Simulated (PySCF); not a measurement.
Gas-phase reaction: SnH2 + 2 I2 → SnI4 + H2

Energies from PySCF (xtb for GFN2), thermal terms from the rigid-rotor harmonic-oscillator model, ideal gas at 1 bar. † marks an energy on the PBE0/def2-TZVP geometry and frequencies; other levels use their own. CCSD(T) freezes the core. All species are closed-shell singlets. B3LYP is the form with VWN-RPA correlation. I, Sn: scalar-relativistic def2 core potential, no spin-orbit coupling. SnH2: computed as isolated molecules; such fragments, hydroxides, amides, oligomers or adducts are transient or little studied in the gas. CCSD(T) isn't extrapolated to the basis-set limit. The harmonic model lacks anharmonicity and excited electronic states, which grow with temperature; levels with a mode under 35 cm⁻¹ are left out. Soft modes under 120 cm⁻¹ make the harmonic entropy rough for SnI4.

ΔH° and ΔS° at 298 K: B3LYP/def2-TZVP† -430 kJ, -171 J/K; CCSD(T)/def2-SVP† -487 kJ, -171 J/K; GFN2-xTB -341 kJ, -163 J/K.

With the heat capacities included, give log10 K (1 bar) at 500, 800, 1600, 1800, 2000 K from B3LYP/def2-TZVP†, CCSD(T)/def2-SVP†, GFN2-xTB.


```csv
T (K),B3LYP/def2-TZVP†,CCSD(T)/def2-SVP†,GFN2-xTB
500,36.1,42.0,27.2
800,19.5,23.2,14.1
1600,5.9,7.8,3.4
1800,4.4,6.1,2.2
2000,3.2,4.7,1.3
```
